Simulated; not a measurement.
Method: frozen-core CCSD(T)/cc-pVTZ // B3LYP-D3(BJ)/def2-TZVP.

Input for the program:
```yaml
crystal:
  periodic: [false, false, false]
  atoms:
    - { symbol: C, position_ang: [-1.41403, 0.552649, 0.412111] }
    - { symbol: O, position_ang: [-0.123025, 0.696105, -0.156681] }
    - { symbol: Si, position_ang: [0.762989, -0.529774, -0.794398] }
    - { symbol: O, position_ang: [2.311837, -0.026347, -0.976626] }
    - { symbol: H, position_ang: [-1.637109, 1.455621, 0.980329] }
    - { symbol: H, position_ang: [-1.462784, -0.307756, 1.087838] }
    - { symbol: H, position_ang: [-2.174533, 0.432441, -0.365044] }
    - { symbol: H, position_ang: [0.652249, -1.693509, 0.123018] }
    - { symbol: H, position_ang: [0.312405, -0.898654, -2.151236] }
    - { symbol: H, position_ang: [2.77199, 0.319224, -0.207629] }
basis:
  gaussian: { orbitals: cc-pVTZ }
correlation:
  method: ccsd_t
```

Output:

```
Functional definition: HF
1194 factors; integrals over basis functions are off by at most 1.1e-3 eV
mean field evaluation 1: about -13062.7336 eV, gradient 4.4e1 eV
mean field evaluation 2: about -13062.9643 eV, gradient 4.4e1 eV
mean field evaluation 4: about -13066.6630 eV, gradient 3.5e0 eV
mean field evaluation 8: about -13066.7057 eV, gradient 2.0e-1 eV
mean field evaluation 16: about -13065.2434 eV, gradient 2.7e1 eV
mean field -13066.70580669 eV, -480.1925814646 hartree, gradient 1.4e-6 eV, S^2 0.000000; 0 other end points of the search recorded, 0 dependent functions left out
8 core orbitals not correlated
reference -13066.70580669 eV, -480.1925814646 hartree; 13, 13 occupied and 187, 187 virtual orbitals, 1194 factors
second order -21.21014587 eV of doubles, -0.00000000 eV of singles
cycle   1  -21.45641293 eV  change   -2.5e-1 eV  update   9.4e-2
cycle   2  -21.96436524 eV  change   -5.1e-1 eV  update   2.7e-2
cycle   3  -22.07394212 eV  change   -1.1e-1 eV  update   1.3e-2
cycle   4  -22.06110483 eV  change    1.3e-2 eV  update   2.7e-3
cycle   5  -22.06121128 eV  change   -1.1e-4 eV  update   1.3e-3
cycle   6  -22.06187737 eV  change   -6.7e-4 eV  update   3.7e-4
cycle   7  -22.06166403 eV  change    2.1e-4 eV  update   1.5e-4
cycle   8  -22.06161553 eV  change    4.9e-5 eV  update   4.3e-5
cycle   9  -22.06163035 eV  change   -1.5e-5 eV  update   1.5e-5
perturbative correction -0.76290196 eV, -0.0280361298 hartree
Total energy: -13089.53033900 eV, -481.0313675560 hartree
```

Cost: around 100 core-seconds (rough).
